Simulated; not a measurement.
# Y2NOF MXene monolayer in a perpendicular field

What dipole does a perpendicular field induce in the Y2NOF MXene monolayer, and does the gap follow? A positive field points along +c.

Program: an electronic-structure code. Level of theory: plane-wave DFT, PBE-D3(BJ), built-in PAW (set soft_1); PAW set soft_1. Results are calculated unless marked as measured.

## Step 1: Starting point

The cell holds 5 atoms: 1 F, 2 Y, 1 N and 1 O. Cell: a = 3.406 Å, b = 3.406 Å, c = 41.364 Å, α = 90.0°, β = 90.0°, γ = 120.0°. Vacuum lies along c.

## Step 2: Relaxing the slab

The starting cell is a guess, so the in-plane lattice and the atoms are relaxed first, with the slab cut off from its images along the normal.

Contents of input.yaml:

```yaml
crystal:
  lattice:
    - [3.40626, 0.0, 0.0]
    - [-1.70313, 2.9499076919, 0.0]
    - [0.0, 0.0, 41.3643051497]
  atoms:
    - { symbol: F, position: [0.3333333333, 0.6666666667, 0.4375753427] }
    - { symbol: "Y", position: [0.6666666667, 0.3333333333, 0.4654648697] }
    - { symbol: "N", position: [0.0, 0.0, 0.4979571222] }
    - { symbol: "Y", position: [0.3333333333, 0.6666666667, 0.5304493747] }
    - { symbol: O, position: [0.6666666667, 0.3333333333, 0.5624246573] }
  periodic: [true, true, false]
kpoints:
  mp_grid: { grid: [12, 12, 1] }
hamiltonian:
  xc: pbe
  dispersion: d3bj
  pseudopotentials: { kind: paw, paw: { folder: soft_1 } }
scf:
  occupations: { method: fermi_dirac, width: 0.05 }
  convergence: { dr2_threshold: 1.0e-09 }
relax:
  f_tol: 0.004
  max_steps: 90
  cell: {}
output:
  write_potential: true
  write_density: true
  volumetric_format: npy
```

On the command line:

```bash
dft run input.yaml --threads 2 --pin off --max-ram 3072MiB --backend cpu --events-out ev --progress --plain --runs-dir out
```

Numbers of over 12 decimals in the logs are rounded to 6 here.

What it wrote:

```text
Warning: relax.cell: scf.convergence.dr2_threshold = 1e-9 eV is looser than the 2.17432757822e-10 eV advised for a relaxation that steers and ends on the stress (1e-10 eV for each atom of the cell: 5, times the square of relax.cell.stress_2d_tol = 0.05 N/m over 15.2 Å (the atoms' height at the walk's start and 5 Å past either face), 3.297e-2 GPa, over a crystal's default 0.05). What an SCF threshold leaves in a stress goes as its square root, and in the free energy as the threshold itself, and one threshold admits the most on a small cell: [figures from the program's tests cut] Set scf.convergence.dr2_threshold to 2.17432757822e-10 eV or tighter. [rest of the remark cut]
Engine: dft, aarch64-unknown-linux-gnu
Pseudopotentials: kind: paw
Pseudopotential: F, paw, valence charge 7, recommended cutoff 420 eV (normal), soft_1/F.paw
Pseudopotential: Y, paw, valence charge 11, recommended cutoff 420 eV (normal), soft_1/Y.paw
Pseudopotential: N, paw, valence charge 5, recommended cutoff 420 eV (normal), soft_1/N.paw
Pseudopotential: O, paw, valence charge 6, recommended cutoff 420 eV (normal), soft_1/O.paw
Functional definition: PBE
  parameter kappa = 0.804
  parameter beta = 0.066725
  exchange = pbe_x(kappa = kappa, mu = beta*pi^2/3)
  correlation = pbe_c(beta = beta)
Crystal: 5 atoms, lattice volume = 415.635 Å³
Basis set: ecut = 420 eV, 8155 PW (Γ), exchange–correlation on 48×48×576 points (8 copies of the dense FFT grid, shifted against one another)
Bands: 25, of which v1, the nominal top of the filled ones, is band 20 counted from 1 (19 counted from 0)
Symmetry: 6 space group operations
Space group: P3m1 (ITA 156), of the structure as read, at distance tolerance 7.5e-5 Å
k-points: 19 of 144 (time reversal used)
Non-local potential: F, projectors of the file, l = 0: 2, l = 1: 2, l = 2: 1
Non-local potential: Y, projectors of the file, l = 0: 3, l = 1: 2, l = 2: 2, l = 3: 1
Non-local potential: N, projectors of the file, l = 0: 2, l = 1: 2, l = 2: 1
Non-local potential: O, projectors of the file, l = 0: 2, l = 1: 2, l = 2: 1
PAW form: soft (Blöchl's): semilocal exchange-correlation on the pseudo side does not see the compensation charge
PAW one-centre angular grid: F, 110 points (default); XC on 64 Gauss nodes
PAW one-centre angular grid: Y, 590 points (default); XC on 64 Gauss nodes
PAW one-centre angular grid: N, 110 points (default); XC on 64 Gauss nodes
PAW one-centre angular grid: O, 110 points (default); XC on 64 Gauss nodes
Initial density: superposition of atomic densities (neutral atoms: chi_scale 0, normalization atom)
Initial wavefunctions: pseudopotential atomic-orbital guess
Functional: x = pbe(κ = 0.804, μ = 0.219515), c = pbe(β = 0.066725)
SCF iter   1: F=—  HF=-9471.322797 eV  |F-HF|=—  |Δ(HF+E_count)|=         —  Δρ=6.37e-2  dr2=3.07e1  ethr=3.10e-3  ⟨swp⟩=11.1  Hψ=3514  notcnv=0
preconditioner: auto → Resta (q_TF=auto, 1.847 Å⁻¹)  ε∞=1.4  [insulator: Δε(μ)=4.200 eV  Ē_g=16.799 eV  σ=0.050 eV  W_gap=1.00  n_scr=24 (ndim 8)  ℏωp=10.9 eV  f_vac=0.788  D(μ)=0.00/eV (n_scr^D=0)  ε∞_Penn≈1.4  vacuum switching on, ρ_ref=2.0e-2 e/Å³]
SCF iter   2: F=—  HF=-9507.689610 eV  |F-HF|=—  |Δ(HF+E_count)|=    3.64e1  Δρ=1.71e-1  dr2=1.40e3  ethr=3.10e-3  ⟨swp⟩=22.1  Hψ=4368  notcnv=0  defer=50  recentre
preconditioner: auto → LDOS  [metal: Δε(μ)=0.059 eV  Ē_g=11.285 eV  σ=0.050 eV  W_gap=0.27  n_scr=24 (ndim 8)  ℏωp=9.6 eV  f_vac=0.798  D(μ)=3.08/eV (n_scr^D=14)  β→1.0]
SCF iter   3: F=—  HF=-9469.275591 eV  |F-HF|=—  |Δ(HF+E_count)|=    3.84e1  Δρ=4.55e-2  dr2=2.31e1  ethr=3.10e-3  ⟨swp⟩=9.5  Hψ=2802  notcnv=0  defer=19
SCF iter   4: F=—  HF=-9467.071136 eV  |F-HF|=—  |Δ(HF+E_count)|=    2.20e0  Δρ=2.54e-2  dr2=1.36e1  ethr=3.10e-3  ⟨swp⟩=4.7  Hψ=1174  notcnv=0  defer=19
SCF iter   5: F=—  HF=-9465.529205 eV  |F-HF|=—  |Δ(HF+E_count)|=    1.54e0  Δρ=1.05e-2  dr2=4.67e0  ethr=3.10e-3  ⟨swp⟩=7.4  Hψ=1350  notcnv=0  defer=19
SCF iter   6: F=—  HF=-9465.147601 eV  |F-HF|=—  |Δ(HF+E_count)|=   3.82e-1  Δρ=5.73e-3  dr2=1.90e0  ethr=3.10e-3  ⟨swp⟩=5.4  Hψ=942  notcnv=0  defer=16
SCF iter   7: F=—  HF=-9464.866978 eV  |F-HF|=—  |Δ(HF+E_count)|=   2.81e-1  Δρ=4.67e-3  dr2=4.41e-1  ethr=3.10e-3  ⟨swp⟩=6.0  Hψ=1078  notcnv=0  defer=11
SCF iter   8: F=—  HF=-9464.858700 eV  |F-HF|=—  |Δ(HF+E_count)|=   8.28e-3  Δρ=2.36e-3  dr2=3.99e-1  ethr=1.10e-3  ⟨swp⟩=3.8  Hψ=853  notcnv=0  defer=7
SCF iter   9: F=—  HF=-9464.820380 eV  |F-HF|=—  |Δ(HF+E_count)|=   3.83e-2  Δρ=9.67e-4  dr2=9.15e-2  ethr=9.96e-4  ⟨swp⟩=4.7  Hψ=778  notcnv=0  defer=9
SCF iter  10: F=—  HF=-9464.811081 eV  |F-HF|=—  |Δ(HF+E_count)|=   9.30e-3  Δρ=5.75e-4  dr2=1.89e-3  ethr=2.29e-4  ⟨swp⟩=6.8  Hψ=1230  notcnv=0  defer=14
SCF iter  11: F=—  HF=-9464.811142 eV  |F-HF|=—  |Δ(HF+E_count)|=   6.07e-5  Δρ=2.01e-4  dr2=5.33e-4  ethr=4.72e-6  ⟨swp⟩=4.1  Hψ=1123  notcnv=0  defer=6
SCF iter  12: F=—  HF=-9464.811088 eV  |F-HF|=—  |Δ(HF+E_count)|=   5.38e-5  Δρ=1.11e-4  dr2=1.61e-4  ethr=1.33e-6  ⟨swp⟩=3.5  Hψ=944  notcnv=0  defer=4
SCF iter  13: F=—  HF=-9464.811086 eV  |F-HF|=—  |Δ(HF+E_count)|=   2.45e-6  Δρ=2.62e-5  dr2=2.92e-6  ethr=4.04e-7  ⟨swp⟩=2.7  Hψ=716  notcnv=0  defer=2
SCF iter  14: F=—  HF=-9464.811062 eV  |F-HF|=—  |Δ(HF+E_count)|=   2.37e-5  Δρ=1.23e-5  dr2=4.16e-6  ethr=7.31e-9  ⟨swp⟩=3.9  Hψ=1180  notcnv=0  defer=1
SCF iter  15: F=—  HF=-9464.811062 eV  |F-HF|=—  |Δ(HF+E_count)|=   1.35e-7  Δρ=4.22e-6  dr2=8.06e-8  ethr=7.31e-9  ⟨swp⟩=1.5  Hψ=523  notcnv=0  defer=1
SCF iter  16: F=—  HF=-9464.811062 eV  |F-HF|=—  |Δ(HF+E_count)|=   9.33e-8  Δρ=1.53e-6  dr2=6.71e-9  ethr=2.02e-10  ⟨swp⟩=3.3  Hψ=1051  notcnv=0  defer=1
SCF iter  17: F=-9464.811062 eV  HF=-9464.811062 eV  |F-HF|=7.32e-9  |Δ(HF+E_count)|=   1.45e-8  Δρ=5.51e-7  dr2=6.95e-10  ethr=2.50e-12  ⟨swp⟩=11.3  Hψ=4519  notcnv=0
SCF 1 converged in 17 iterations: F = -9464.811062 eV  dr2 = 6.95e-10
  greatest PAW one-centre occupation: 0.993 electrons in one spin orbital (limit 2), on the Y atom at site 3 (counted from 0), in its partial waves of l = 0
relax step   1: F+E_penalty+E_count = -9464.81106227 eV  Δ(F+E_penalty+E_count) = +0.000e0 eV  max|allowed force component| = 7.046e0 eV/Å  Δτ_max = 0.0000 Å  P = +4.241 N/m  Ω = 415.635 Å³  fix = [c, alpha, beta]  reactions: c +0.000 N/m  (17 SCF iters, accepted)
Crystal: 5 atoms, lattice volume = 417.523 Å³
Initial density: handed on by an earlier stage of this run
Initial wavefunctions: those handed on with the density
iter 1 solved again at ethr=1.99e-3 eV; its pass at ethr=3.10e-3 eV (dr2=7.97e-1 eV) is discarded
[...]
relax step   4: F+E_penalty+E_count = -9466.90186333 eV  Δ(F+E_penalty+E_count) = -4.441e-2 eV  max|allowed force component| = 3.398e-1 eV/Å  Δτ_max = 0.0493 Å  P = +0.579 N/m  Ω = 440.531 Å³  energy of the carried Pulay correction = -6.602e-3 eV  fix = [c, alpha, beta]  reactions: c +0.000 N/m  (11 SCF iters, accepted)
[...]
relax step   5: F+E_penalty+E_count = -9466.91040896 eV  Δ(F+E_penalty+E_count) = -8.546e-3 eV  max|allowed force component| = 1.033e-1 eV/Å  Δτ_max = 0.0346 Å  P = +0.050 N/m  Ω = 440.641 Å³  energy of the carried Pulay correction = -6.631e-3 eV  fix = [c, alpha, beta]  reactions: c +0.000 N/m  (10 SCF iters, accepted)
[...]
relax step   6: F+E_penalty+E_count = -9466.91152276 eV  Δ(F+E_penalty+E_count) = -1.114e-3 eV  max|allowed force component| = 1.288e-2 eV/Å  Δτ_max = 0.0152 Å  P = +0.022 N/m  Ω = 441.269 Å³  energy of the carried Pulay correction = -6.792e-3 eV  fix = [c, alpha, beta]  reactions: c +0.000 N/m  (10 SCF iters, accepted)
[...]
relax step   7: F+E_penalty+E_count = -9466.91150061 eV  Δ(F+E_penalty+E_count) = +2.216e-5 eV  max|allowed force component| = 1.505e-3 eV/Å  Δτ_max = 0.0019 Å  P = +0.002 N/m  Ω = 441.430 Å³  energy of the carried Pulay correction = -6.834e-3 eV  fix = [c, alpha, beta]  reactions: c +0.000 N/m  (8 SCF iters, accepted)
[...]
relax step   8: F+E_penalty+E_count = -9466.92244857 eV  Δ(F+E_penalty+E_count) = -1.095e-2 eV  max|allowed force component| = 7.080e-4 eV/Å  Δτ_max = 0.0000 Å  P = +0.233 N/m  Ω = 441.430 Å³  fix = [c, alpha, beta]  reactions: c +0.000 N/m  stress off target by 2.33e-1 N/m on what of the cell is left free  SCF on the basis re-selected at this cell (its energy is not comparable with the rows above)  (7 SCF iters)
[...]
relax step   9: F+E_penalty+E_count = -9466.92239000 eV  Δ(F+E_penalty+E_count) = +5.857e-5 eV  max|allowed force component| = 3.105e-3 eV/Å  Δτ_max = 0.0028 Å  P = +0.024 N/m  Ω = 442.285 Å³  energy of the carried Pulay correction = -2.222e-4 eV  fix = [c, alpha, beta]  reactions: c +0.000 N/m  (8 SCF iters, accepted)
iter 1 solved again at ethr=2.21e-7 eV; its pass at ethr=3.10e-3 eV (dr2=8.85e-5 eV) is discarded
SCF iter   1: F=—  HF=-9466.922260 eV  |F-HF|=—  |Δ(HF+E_count)|=         —  Δρ=1.15e-5  dr2=5.01e-8  ethr=2.21e-7  ⟨swp⟩=5.8  Hψ=5364  notcnv=0
eigensolver tolerance schedule: the retry pair's looser diagonalisation over-reported the residual by 1766.07 of it (diagonalisation noise at 0.14 of the residual, at the tolerance the schedule requests for it); recorded, not acted on — ethr = c·dr2/N_el stays at c = 1.0e-1
preconditioner: auto → Resta (q_TF=auto, 1.828 Å⁻¹)  ε∞=1.4  [insulator: Δε(μ)=3.877 eV  Ē_g=16.012 eV  σ=0.050 eV  W_gap=1.00  n_scr=24 (ndim 8)  ℏωp=10.6 eV  f_vac=0.811  D(μ)=0.00/eV (n_scr^D=0)  ε∞_Penn≈1.4  vacuum switching on, ρ_ref=1.9e-2 e/Å³]
SCF iter   2: F=—  HF=-9466.922545 eV  |F-HF|=—  |Δ(HF+E_count)|=   2.86e-4  Δρ=6.34e-6  dr2=5.65e-8  ethr=1.25e-10  ⟨swp⟩=5.7  Hψ=1809  notcnv=0
SCF iter   3: F=—  HF=-9466.922563 eV  |F-HF|=—  |Δ(HF+E_count)|=   1.72e-5  Δρ=4.30e-6  dr2=4.44e-9  ethr=1.25e-10  ⟨swp⟩=2.1  Hψ=668  notcnv=0
SCF iter   4: F=—  HF=-9466.922611 eV  |F-HF|=—  |Δ(HF+E_count)|=   4.83e-5  Δρ=1.24e-6  dr2=6.32e-9  ethr=1.11e-11  ⟨swp⟩=4.1  Hψ=1118  notcnv=0
SCF iter   5: F=—  HF=-9466.922614 eV  |F-HF|=—  |Δ(HF+E_count)|=   3.15e-6  Δρ=5.04e-7  dr2=1.06e-9  ethr=1.11e-11  ⟨swp⟩=3.6  Hψ=957  notcnv=0
SCF iter   6: F=-9466.922615 eV  HF=-9466.922615 eV  |F-HF|=7.63e-8  |Δ(HF+E_count)|=   4.91e-7  Δρ=2.12e-7  dr2=1.28e-10  ethr=2.50e-12  ⟨swp⟩=16.6  Hψ=3949  notcnv=0
SCF 10 converged in 6 iterations: F = -9466.922615 eV  dr2 = 1.28e-10
relax step  10: F+E_penalty+E_count = -9466.92261463 eV  Δ(F+E_penalty+E_count) = -2.246e-4 eV  max|allowed force component| = 3.141e-3 eV/Å  Δτ_max = 0.0000 Å  P = +0.026 N/m  Ω = 442.285 Å³  fix = [c, alpha, beta]  reactions: c +0.000 N/m  stress off target by 2.55e-2 N/m on what of the cell is left free  SCF on the basis re-selected at this cell (its energy is not comparable with the rows above)  (6 SCF iters)
basis re-selected at this cell: Δ(F+E_penalty+E_count) = -2.246e-4 eV, ΔP = +0.002 N/m vs the last step (what re-selecting the basis moved, of the pressure what is left beyond the Pulay correction that the steps carried, after the strain that the cell walked since its last selection, with what the two solves' SCF thresholds leave and, on support functions, any second-order correction that the steps lacked; it is no m [...]
WARN: The output density's exchange-correlation potential varies sharply where the density is thin. Do not read a vacuum level from v_tot or v_xc, or from such a field of the output density. On a cell that repeats whose density bears no net charge and no dipole along the vacuum's axis use v_es (v_loc + v_h of the components); under efield.dipole_correction with no amplitude use v_es + v_field, which holds any externa [...]
SCF converged after 6 iterations
Free energy (F): -9466.922615 eV
Harris-Foulkes:  -9466.922615 eV  (|F-HF|=7.63e-8)
Internal energy: -9466.922615 eV  (E = F + TS)
E sigma→0 (E₀):  -9466.922615 eV
Fermi energy:    -4.229817 eV
--- Per-component energies (eV) ---
  E_band       = -784.701549
  E_kinetic    = 1131.338089
  E_local      = -114227.367125  (includes V_loc(G=0)·N_el)
  E_nonlocal   = 225.653490
  E_hartree    = 56489.573625
  E_xc         = -570.271455
  E_vxc        = -682.814843  (∫ρ·V_xc dr)
  E_paw        = -6125.627991  (= ΣΔE_a)
  E_vpaw       = -210.660919  (= ΣTr[D̂ρ^β])
  E_aug_tail   = 0.002364  (compensation charges beyond the density's cutoff)
  E_ewald      = 53610.583142
  E_disp       = -0.806755  (pairwise vdW)
  E_smearing   = -0.000000  (= −TS)
  E_closure    = -0.000000  (closes the sum)
  Σ components = -9466.922615   (vs F -9466.922615, Δ=0.00e0)
--- Forces (eV/Å), atoms counted from 1 ---
  atom   1  F      0.00000000     0.00000000    -0.00239752
  atom   2  Y      0.00000000    -0.00000000     0.00314249
  atom   3  N     -0.00000000     0.00000000    -0.00155145
  atom   4  Y      0.00000000    -0.00000000     0.00097373
  atom   5  O      0.00000000     0.00000000    -0.00016024
  max |Σ_I F_I| component: 7.00e-6 eV/Å
--- 2D stress c σ (N/m, compression-positive) ---
        0.025514      -0.000000      -0.000000
       -0.000000       0.025514      -0.000000
       -0.000000      -0.000000       0.000000
  P = ½ c Tr σ = 0.0255 N/m
--- Band table (eV; the first three rows and the last of 19) ---
  k-point 0: bands = [... 16 lower, -8.1612, -6.6732, -6.2311, -6.2311, -2.1017 (-2.1017°), -1.2020 (-1.2020°), -1.2020 (-1.2020°), -0.8669, ... 1 higher]
  k-point 1: bands = [... 16 lower, -8.0470, -6.6537, -6.3256, -6.2498, -1.9883 (-1.9883°), -1.2924 (-1.2924°), -1.1179 (-1.1179°), -0.8312, ... 1 higher]
  k-point 2: bands = [... 16 lower, -7.8843, -6.8055, -6.3314, -6.2922, -1.9512 (-1.9512°), -1.2297 (-1.2297°), -0.9791 (-0.9791°), -0.8675, ... 1 higher]
  k-point 18: bands = [... 16 lower, -7.5763, -7.0395, -6.6266, -6.2058, -1.4180, -1.1769, -0.9567, -0.1077, ... 1 higher]
  ° read free of the cell's end (the report's vacuum.weakly_bound_levels)
--- Relaxed structure (8 steps of the walk, 8 accepted, 2 SCFs on fresh bases) ---
  F+E_penalty+E_count = -9466.92261463 eV   max|allowed force component| = 3.141e-3 eV/Å   (the final SCF, on the basis selected at the relaxed cell)
  cell:  # Å, volume = 442.2849 Å³
    - [3.513766, 0, 0]
    - [-1.756883, 3.043011, 0]
    - [0, 0, 41.3643051497]
  atoms:
    - { symbol: F, position: [0.333333, 0.666667, 0.438923] }
    - { symbol: Y, position: [0.666667, 0.333333, 0.468352] }
    - { symbol: N, position: [-2.4946635316686115e-18, 0, 0.495182] }
    - { symbol: Y, position: [0.333333, 0.666667, 0.536947] }
    - { symbol: O, position: [0.666667, 0.333333, 0.554468] }
```

Elapsed: 2.4 min, on 2 threads of Arm Neoverse V1, shared host; peak memory 0.66 GiB; 4.6 min of CPU time.

Relaxation path:

```tsv
step	energy less that of the first step (eV)	largest force component (eV/Å)	volume (Å³)
1	0.0000	7.0456	415.63
2	-1.6786	2.8179	417.52
3	-2.0464	0.5525	427.25
4	-2.0908	0.3398	440.53
5	-2.0993	0.1033	440.64
6	-2.1005	0.0129	441.27
7	-2.1004	0.0015	441.43
8*	-2.1114	0.0007	441.43
9	-2.1113	0.0031	442.28
10*	-2.1116	0.0031	442.28
```

Relaxation steps marked * repeat the geometry before them on a plane-wave basis chosen anew for their cell, so energy and pressure can jump there.

Forces are held to the 6 operations that the run works with; a distortion that breaks them can't arise in this run.

```tsv
cell as run	before	after	change
a (Å)	3.406	3.514	+3.2 %
b (Å)	3.406	3.514	+3.2 %
```

The atoms that moved most (Å, along periodic axes as changes of fractional coordinates times the final cell, across vacuum about the mean position):

```tsv
atom	dx	dy	dz	length
O5	0.000	0.000	-0.329	0.329
Y4	0.000	0.000	0.269	0.269
Y2	0.000	0.000	0.119	0.119
N3	0.000	0.000	-0.115	0.115
F1	0.000	0.000	0.056	0.056
```

The relaxed structure:

```xyz
5
Lattice="3.5138 0.0000 0.0000 -1.7569 3.0430 0.0000 0.0000 0.0000 41.3643" Properties=species:S:1:pos:R:3
F     0.0000    2.0287   18.1557
Y     1.7569    1.0143   19.3731
N     0.0000    0.0000   20.4828
Y     0.0000    2.0287   22.2105
O     1.7569    1.0143   22.9352
```

Numbers from this step:

```yaml
gap_on_the_k_mesh: 3.877 eV
```

The lattice constant a goes from 3.406 to 3.514 Å.

[end of part 1 of 2]

[Logs are printed without paths, hosts, clocks, repeated set-up lines and the standing remarks that a program may print on its own settings, such as how far it seeks lower states.]

[Hosts, paths, dates, database ids (printed as entryN), source tags and the programs' standing remarks are cut or masked in the printed files.]

[Maps of the electrostatic potential energy from the program leave out the sawtooth potential of an applied field or a dipole correction, so their vacuum need not be flat; planar profiles and work functions include it.]
